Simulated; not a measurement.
This concerns the formation energy of GdReN3 (R-3c) from the elements. Reaction: Gd (hcp) + Re (hcp) + 3/2 N2 (gas) → GdReN3 (R-3c). The sign is products less reactants. The value is per atom of the solid.

GdReN3 (R-3c), 10 atoms in the cell; this is a structure built by hand that this text hasn't matched to a measured one; metallic (partly filled levels) with PBE; spin state with PBE: parallel moments, net moment 13.9 μB a cell, k-point mesh 8×8×8 on the run's own vectors.
```xyz
10
Lattice="2.7728 1.6009 4.4460 -2.7728 1.6009 4.4460 0.0000 -3.2018 4.4460" Properties=species:S:1:pos:R:3 pbc="T T T"
Gd     0.0000     0.0000     6.0511
Gd     0.0000     0.0000    12.7201
Re     0.0000     0.0000     2.7164
Re     0.0000     0.0000     9.3854
N      1.5728    -0.4776    10.4969
N     -1.2000    -1.1233    10.4969
N     -0.3728     1.6009    10.4969
N      1.2000     1.1233     8.2739
N     -1.5728     0.4776     8.2739
N      0.3728    -1.6009     8.2739
```

Gd (hcp, P6₃/mmc), 2 atoms in the cell; spin state with PBE: parallel moments, net moment 15.2 μB a cell, k-point mesh 24×24×10 on the run's own vectors. Conventional cell: a = b = 3.655 Å, c = 5.849 Å, α = β = 90.00°, γ = 120.00°.

Re (hcp, P6₃/mmc), 2 atoms in the cell; spin state with PBE: run without spin, k-point mesh 24×24×14 on the run's own vectors. Conventional cell: a = 2.7764 Å, b = 2.7764 Å, c = 4.4808 Å, α = 90.00°, β = 90.00°, γ = 120.00°.

An isolated N2 molecule (singlet) in a box of 11 × 11 × 13 Å.

Plane-wave PAW calculations with the program, its default PAW set, cutoff 500 eV. The structures are at rest with PBE; other levels are single points on them. Neutral cells; Fermi-Dirac smearing of at most 0.10 eV in the solids, energies taken to zero width. The lattices are those relaxed with PBE, so at other levels the solids can be strained. A dispersion term (D3(BJ), or D4 for r2SCAN) was computed beside these levels and is taken off wherever the name lacks it. The PAW files were made for PBE and serve at the other functionals too. Space groups of crystals are read within 0.01 Å. Nuclei at rest; no vibrational terms. No structure search was made; lower ones may exist. The runs are scalar-relativistic, without spin-orbit coupling. No Hubbard U is applied. Runs with 4f elements can settle in higher electronic states, so these values are less sure. Spin states are those reached from the starting moments, not proven ground states. Where moments are parallel, another order may lie lower.

Estimate the value that r2SCAN returns for this input.

-0.85 eV/atom, for Gd (hcp) + Re (hcp) + 3/2 N2 (gas) → GdReN3 (R-3c).
